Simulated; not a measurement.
# How does a perpendicular field change the gap of a stack? 1T-ZnBr2 3 layers, AA; MoGe2N4 bilayer, AB; and others

A field along the normal shifts the electron levels of the layers of a stack against each other, which can narrow the gap. How much does it do so in these stacks?

**Method.** Plane waves with PAW datasets (the program's set soft_2), functional as listed. Cell and atoms are relaxed without field and then held; the field is the one outside the slab, along the direction from the lower to the upper layer, with a dipole correction. It raises electron energies on the upper side; 18 Å of vacuum. The vacuum step is the upper level less the lower, without field. Each gap is the smaller of those found on the symmetry path and on the k-mesh.

Results:

```tsv
stack	functional	outer atoms apart (Å)	vacuum step (eV)	gap, no field (eV)	largest field (V/Å)	gap there (eV)	mean slope (eV per V/Å)
1T-ZnBr2 3 layers, AA	LDA	15.0	0.00	3.28	0.3	2.51	−2.56
1T-SnO2 3 layers, AA	PBE-D4	11.1	0.00	2.15	0.25	1.76	−1.54
Al2O2 bilayer, AA'	PBE-D4	10.4	0.00	1.17	0.35	0.65	−1.48
1T-CdCl2 bilayer, AA	PBE-D3(BJ)	8.8	0.00	3.76	0.35	3.25	−1.47
H-type WTe2 5 layers, AA'	PBE-D3(BJ)	31.1	0.00	0.78	0.3	0.37	−1.36
1T-ZrSSe 6 layers, AA	PBE-D3(BJ)	32.5	−0.04	0.43	0.3	0.05	−1.28
MoGe2N4 bilayer, AB	PBE-D3(BJ)	17.7	−0.10	1.06	0.3	0.71	−1.17
```

What this shows: The mean slope runs from −2.56 (1T-ZnBr2 3 layers, AA) to −1.17 eV per V/Å (MoGe2N4 bilayer, AB). The gap changes in every stack. Unscreened, electron energies at the outer atoms would part by the field times their distance, 15.0 eV per V/Å for 1T-ZnBr2 3 layers, AA; its mean slope is 17 % of that, as the stack screens the field and band edges need not sit on the outer layers.

What the numbers leave out: The change need not be linear, and the largest fields differ between rows. Functionals are mixed. Spin-orbit coupling is left out; slopes are formed before rounding. Magnetic stacks, RPBE runs, gaps under 0.3 eV, affinities under 2.5 eV (where a strong field can spill charge into the vacuum) and elements from Hg on are not in this series. A stack with a vacuum step answers the two signs of the field differently. The table is a selection: not every member that was run is listed.

Measured cost of this study's runs, whether or not they are used above, on shared hosts:

| run | level | formula | atoms | k-mesh | cutoff | hardware | runs | wall time |
| --- | --- | --- | --- | --- | --- | --- | --- | --- |
| cell relaxation | LDA | ZnBr2 | 9 | 12×12×1 | 420 eV | 4 threads of Intel Xeon Platinum 8259CL at 2.50GHz (Skylake/Cascade Lake) | 1 | 87 s |
| SCF, bands and DOS | LDA | ZnBr2 | 9 | 18×18×1 | 420 eV | 4 threads of Intel Xeon Platinum 8259CL at 2.50GHz (Skylake/Cascade Lake) | 2 | 54 to 57 s each |
| SCF and bands | LDA | ZnBr2 | 9 | 18×18×1 | 420 eV | 4 threads of Intel Xeon Platinum 8259CL at 2.50GHz (Skylake/Cascade Lake) | 4 | 31 to 33 s each |
| relaxation of atoms | LDA | ZnBr2 | 9 | 12×12×1 | 420 eV | 4 threads of Intel Xeon Platinum 8259CL at 2.50GHz (Skylake/Cascade Lake) | 2 | 27 s each |
| SCF and bands | PBE, spin-orbit | ZnBr2 | 9 | 12×12×1 | 420 eV | 4 threads of Intel Xeon Platinum 8259CL at 2.50GHz (Skylake/Cascade Lake) | 2 | 2.2 to 2.6 min each |
| cell relaxation | PBE-D4 | SnO2 | 9 | 12×12×1 | 420 eV | 4 threads of AMD EPYC 9R14 (Zen 4) | 1 | 28 s |
| SCF, bands and DOS | PBE-D4 | SnO2 | 9 | 18×18×1 | 420 eV | 4 threads of AMD EPYC 9R14 (Zen 4) | 2 | 29 to 31 s each |
| SCF and bands | PBE-D4 | SnO2 | 9 | 18×18×1 | 420 eV | 4 threads of AMD EPYC 9R14 (Zen 4) | 4 | 14 s each |
| relaxation of atoms | PBE-D4 | SnO2 | 9 | 12×12×1 | 420 eV | 4 threads of AMD EPYC 9R14 (Zen 4) | 2 | 10 s each |
| SCF and bands | PBE, spin-orbit | SnO2 | 9 | 12×12×1 | 420 eV | 4 threads of AMD EPYC 9R14 (Zen 4) | 2 | 61 to 77 s each |
| cell relaxation | PBE-D4 | AlO | 8 | 12×12×1 | 420 eV | 4 threads of Intel Xeon Platinum 8488C (Sapphire Rapids) | 1 | 30 s |
| SCF, bands and DOS | PBE-D4 | AlO | 8 | 18×18×1 | 420 eV | 4 threads of Intel Xeon Platinum 8488C (Sapphire Rapids) | 2 | 30 to 32 s each |
| SCF and bands | PBE-D4 | AlO | 8 | 18×18×1 | 420 eV | 4 threads of Intel Xeon Platinum 8488C (Sapphire Rapids) | 4 | 6.8 to 7.2 s each |
| SCF | LDA | AlO | 8 | 12×12×1 | 420 eV | 4 threads of Intel Xeon Platinum 8488C (Sapphire Rapids) | 2 | 2.7 s each |
| SCF | PBE | AlO | 8 | 12×12×1 | 420 eV | 4 threads of Intel Xeon Platinum 8488C (Sapphire Rapids) | 2 | 2.7 s each |
| SCF | r2SCAN | AlO | 8 | 12×12×1 | 500 eV | 4 threads of Intel Xeon Platinum 8488C (Sapphire Rapids) | 2 | 6.8 s each |
| SCF | HSE06 | AlO | 8 | 12×12×1 | 420 eV | 4 threads of Intel Xeon Platinum 8488C (Sapphire Rapids) | 2 | 57 to 59 s each |
| cell relaxation | PBE-D3(BJ) | CdCl2 | 6 | 12×12×1 | 420 eV | 4 threads of AMD EPYC 7R13 (Zen 3) | 1 | 42 s |
| SCF, bands and DOS | PBE-D3(BJ) | CdCl2 | 6 | 12×12×1 | 420 eV | 4 threads of AMD EPYC 7R13 (Zen 3) | 2 | 17 to 18 s each |
| SCF and bands | PBE-D3(BJ) | CdCl2 | 6 | 12×12×1 | 420 eV | 4 threads of AMD EPYC 7R13 (Zen 3) | 4 | 10 to 11 s each |
| SCF and bands | PBE, spin-orbit | CdCl2 | 6 | 12×12×1 | 420 eV | 4 threads of AMD EPYC 7R13 (Zen 3) | 2 | 58 s each |
| cell relaxation | PBE-D3(BJ) | Te2W; ZrSeS | 15 to 18 | 12×12×1 | 420 eV | 4 threads of Arm Neoverse V1 | 2 | 30 to 45 min each |
| SCF, bands and DOS | PBE-D3(BJ) | Te2W; ZrSeS | 15 to 18 | 12×12×1 to 18×18×1 | 420 eV | 4 threads of Arm Neoverse V1 | 2 | 3.5 to 4.3 min each |
| SCF and bands | PBE-D3(BJ) | Te2W; ZrSeS | 15 to 18 | 12×12×1 to 18×18×1 | 420 eV | 4 threads of Arm Neoverse V1 | 8 | 3.2 to 4.7 min each |
| cell relaxation | PBE-D3(BJ) | Ge2MoN4 | 14 | 12×12×1 | 420 eV | 4 threads of Arm Neoverse V2 | 1 | 4.5 min |
| SCF, bands and DOS | PBE-D3(BJ) | Ge2MoN4 | 14 | 18×18×1 | 420 eV | 4 threads of Arm Neoverse V2 | 2 | 78 to 95 s each |
| SCF and bands | PBE-D3(BJ) | Ge2MoN4 | 14 | 18×18×1 | 420 eV | 4 threads of Arm Neoverse V2 | 4 | 63 to 71 s each |
| relaxation of atoms | PBE-D3(BJ) | Ge2MoN4 | 14 | 12×12×1 | 420 eV | 4 threads of Arm Neoverse V2 | 2 | 58 to 64 s each |

[Logs are printed without paths, hosts, clocks, repeated set-up lines and the standing remarks that a program may print on its own settings, such as how far it seeks lower states.]
